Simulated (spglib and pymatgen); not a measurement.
## Ba in Cmcm

Space group Cmcm (No. 63); a = 4.4086 Å, b = 7.9977 Å, c = 7.4305 Å, α = β = γ = 90.00°

```json
[
 {"atom": "Ba", "site": "4c", "symmetry": "m2m", "x": "0.0000", "y": "0.6496", "z": "0.2500"}
]
```

### Question
Generate every atomic position in the conventional cell.

### Answer
4 atoms, in fractional coordinates:

```csv
atom,x,y,z
Ba,0.0000,0.3504,0.7500
Ba,0.0000,0.6496,0.2500
Ba,0.5000,0.1496,0.2500
Ba,0.5000,0.8504,0.7500
```

Structure: Materials Project mp-1058581, relaxed with DFT. Analysis: spglib and pymatgen, 0.01 Å.
